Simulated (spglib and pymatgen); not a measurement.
# TbSi2Ni in Cmcm

Space group Cmcm (No. 63); a = 4.009 Å, b = 16.303 Å, c = 3.959 Å, α = 90.00°, β = 90.00°, γ = 90.00°

```json
[
 {"atom": "Tb", "site": "4c", "symmetry": "m2m", "x": "0.0000", "y": "0.1062", "z": "0.7500"},
 {"atom": "Si", "site": "4c", "symmetry": "m2m", "x": "0.0000", "y": "0.2499", "z": "0.2500"},
 {"atom": "Si", "site": "4c", "symmetry": "m2m", "x": "0.0000", "y": "0.5404", "z": "0.2500"},
 {"atom": "Ni", "site": "4c", "symmetry": "m2m", "x": "0.0000", "y": "0.6786", "z": "0.2500"}
]
```

The cell is strained by +3 % along [100]; perpendicular directions and fractional coordinates are kept.

Task: Give the symmetry of the changed crystal and its independent sites.

Result: Orthorhombic, point group mmm (order 8, from 8), Pearson symbol oS16. Sites in one of the equivalent settings:

Space group Cmcm (No. 63); a = 4.130 Å, b = 16.303 Å, c = 3.959 Å, α = β = γ = 90.00°

| atom | site | symmetry | x | y | z |
|---|---|---|---|---|---|
| Tb | 4c | m2m | 0.0000 | 0.1062 | 0.7500 |
| Si | 4c | m2m | 0.0000 | 0.2499 | 0.2500 |
| Si | 4c | m2m | 0.0000 | 0.5404 | 0.2500 |
| Ni | 4c | m2m | 0.0000 | 0.6786 | 0.2500 |

Structure: Materials Project mp-4993, relaxed with DFT. Worked out with spglib and pymatgen to 0.01 Å.
